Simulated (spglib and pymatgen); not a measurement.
Simulated powder pattern, Cu Kα1, λ = 1.54056 Å (kinematic, ideal powder, no thermal factors, no anomalous dispersion; the 14 strongest lines at most, above 1 %, up to 2θ = 90°):

```csv
2θ (°),I/Imax (%)
43.18,100
50.28,4.8
73.86,37
89.59,23
```

Problem. To which candidate does the pattern belong?
(A) BN, R3m, hexagonal axes (No. 160), a = b = 2.5022 Å, c = 10.1188 Å, α = β = 90.00°, γ = 120.00°
(B) BN, F-43m (No. 216), a = b = c = 3.6260 Å, α = β = γ = 90.00°
(C) BN, P6₃mc (No. 186), a = b = 2.5539 Å, c = 4.2268 Å, α = β = 90.00°, γ = 120.00°
(D) BN, P6₃/mmc (No. 194), a = b = 2.5019 Å, c = 6.8546 Å, α = β = 90.00°, γ = 120.00°

Solution. B, BN, F-43m (No. 216), a = b = c = 3.6260 Å, α = β = γ = 90.00°

Other candidates: BN, DFT-relaxed, Materials Project mp-13150; BN, DFT-relaxed, Materials Project mp-629015; BN, DFT-relaxed, Materials Project mp-2653.

The structure is the DFT-relaxed one (GGA, GGA+U or r2SCAN) of Materials Project entry mp-1639. By spglib and pymatgen, symprec 0.01 Å.
